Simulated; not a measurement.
Eight cases of bond dissociation energy with Al to Br (electronic energies, kcal/mol), geometries: B3LYP-D3(BJ)/def2-TZVP. Functionals by the program in def2-TZVPD; columns hold the difference against the high level (AFQMC by cisd_afqmc): A = CCSD(T)/CBS(cc-pV(T+d)Z,cc-pV(Q+d)Z) + [CCSDT(Q) - CCSD(T)]/cc-pV(D+d)Z + core + X2C; B = CCSD(T)/CBS(cc-pVTZ,cc-pVQZ) + [CCSDT(Q) - CCSD(T)]/cc-pVTZ. The cases were drawn at random from those of this class that have a high level and all functionals, leaving out states under which another spin lies or may lie. Left out are anions, K, Ca, elements past Kr, ionisation of Li, Na and Mg, pi-pi* triplets of linear molecules and other triplets made from a closed-shell parent. Runs that doubt their state, and full CI more than 15 mEh from coupled cluster, are set aside; a case stays where another high level and all functionals remain. AFQMC serves as high level only in triple zeta or larger, with a steady walk, a bar under 0.8 kcal/mol and agreement with other high levels or trials where they ran; where none ran, an unstable determinant or (outside 3d species) a high T1 diagnostic also bars it, so strongly correlated cases are thinned. No case was kept or dropped by the size of a functional's miss. Each difference is the functional minus the high level; affinities count positive where energy is released, gaps as the second state minus the first. UHF or UKS for unpaired electrons; spin-orbit terms are left out. Correlated methods leave the cores frozen (noble-gas shells, and filled d and f shells in the p block). Rows without X2C or -DK are non-relativistic. CBS(X,Y): correlation extrapolated as X^-3, Hartree-Fock from the larger set. A bracket is a step between two methods taken in the basis named. Functionals run without relativity, which enters their misses. Double hybrids freeze cores in their MP2 part. 'core' is core correlation in cc-pwCVTZ (1s frozen past Ne), 'X2C' scalar relativity in cc-pVTZ-DK, both at CCSD(T). Where a partner has so few electrons that a lower coupled-cluster level is exact, that level stands in.

| case | level | value | PBE | B2PLYP | CAM-B3LYP |
|---|---|---|---|---|---|
| H4BPO (SMILES OBP) → H3BPO (SMILES O[B]P, doublet) + H (doublet) | A | 107.0 | -5.9 | -2.6 | -1.6 |
| H5BSiO (SMILES BO[SiH3]) → H4BSiO (SMILES O(B)[SiH2], doublet) + H (doublet) | A | 98.9 | -7.3 | -2.9 | -1.7 |
| C2H4OS (2-sulfanylacetaldehyde, SMILES O=CCS) → CHO (SMILES O=[CH], doublet) + CH3S (SMILES [CH2]S, doublet) | A | 81.5 | -4.2 | -4.8 | -5.4 |
| H5BSiO (SMILES BO[SiH3]) → BH2 (SMILES [BH2], doublet) + H3SiO (SMILES [O][SiH3], doublet) | A | 158.8 | -7.6 | -4.1 | -4.8 |
| H4SiO2 (dihydroxysilane, SMILES O[SiH2]O) → H3SiO2 (SMILES O[SiH]O, doublet) + H (doublet) | A | 100.9 | -8.8 | -3.6 | -2.6 |
| GeAsH5 (SMILES [AsH2][GeH3]) → GeH3 (SMILES [GeH3], doublet) + AsH2 (SMILES [AsH2], doublet) | B | 63.4 | -0.2 | -2.6 | -3.3 |
| H5SiPO (hydroxysilylphosphane, SMILES P[SiH2]O) → H4SiPO (SMILES O[SiH2][PH], doublet) + H (doublet) | A | 87.6 | -3.6 | -2.7 | -1.8 |
| BN2H4Cl (SMILES NB(N)Cl) → BN2H4 (SMILES [B](N)N, doublet) + Cl (doublet) | A | 127.2 | -3.7 | -4.7 | -5.7 |

Over these rows, PBE: mean -5.2, mean absolute 5.2, median absolute 5.1, largest -8.8; B2PLYP: mean -3.5, mean absolute 3.5, median absolute 3.3, largest -4.8; CAM-B3LYP: mean -3.4, mean absolute 3.4, median absolute 3.0, largest -5.7 kcal/mol. PBE lies above in 0 and below in 8 of the eight.
